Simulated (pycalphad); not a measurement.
CALPHAD calculation (pycalphad, COST 507 light-alloy database (1999)), 1 atm. The data set is of 1999 and partly superseded. Not assessed as a whole: an extrapolation from subsystems, which can miss ternary compounds. Amounts are mole fractions of atoms.

### Question
Give the equilibrium state of Mg-0.21Cu-5.21Al-0.61Zn (at.%) at 602 °C.

### Answer
liquid, fraction 0.679, with 0.31 Cu, 6.8 Al, 0.86 Zn at.%; hcp, fraction 0.321, with <0.01 Cu, 1.9 Al, 0.07 Zn at.%.

### Question
Give the equilibrium state of Mg-0.21Cu-5.21Al-0.61Zn (at.%) at 327 °C.

### Answer
hcp, fraction 0.989, with <0.01 Cu, 4.8 Al, 0.62 Zn at.%; QPHASE, fraction 0.011, with 18.8 Cu, 43.8 Al, no Zn at.%.

Database names, with the compositions (at.%) that they take in these runs: QPHASE: Al 44 Mg 38 Cu 19. An entry "none" or "no" means that the model of the phase leaves that element out.
